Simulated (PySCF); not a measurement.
Gas-phase reaction: 2 InH2Cl + 3 Cl2 → 2 InCl2 + 4 HCl

Method: PySCF energies (xtb for GFN2) plus ideal-gas RRHO corrections (1 bar). † marks an energy on the PBE0/def2-TZVP geometry and frequencies; other levels use their own. CCSD(T) freezes the core. Open shells (unrestricted): InCl2 (multiplicity 2); the rest are closed-shell singlets. GFN2 has no spin-polarisation term. In: scalar-relativistic def2 core potential, no spin-orbit coupling. InH2Cl, InCl2: computed as isolated molecules; such fragments, hydroxides, amides, oligomers or adducts are transient or little studied in the gas. CCSD(T) isn't extrapolated to the basis-set limit.

| level | ΔH°(298 K), kJ |
|---|---|
| BLYP/def2-TZVP† | -609 |
| CCSD(T)/def2-SVP† | -690 |
| CCSD(T)/def2-TZVPP† | (withheld) |
| GFN2-xTB | (withheld) |
| PBE/def2-SVP | (withheld) |
| PBE0/def2-QZVP† | -619 |
| PBE0/def2-TZVP | (withheld) |
| ωB97X-V/def2-TZVP† | -591 |

Problem. What belongs in the gaps?

Solution. 
- CCSD(T)/def2-TZVPP†, ΔH°(298 K), kJ: -636
- GFN2-xTB, ΔH°(298 K), kJ: -490
- PBE/def2-SVP, ΔH°(298 K), kJ: -634
- PBE0/def2-TZVP, ΔH°(298 K), kJ: -614
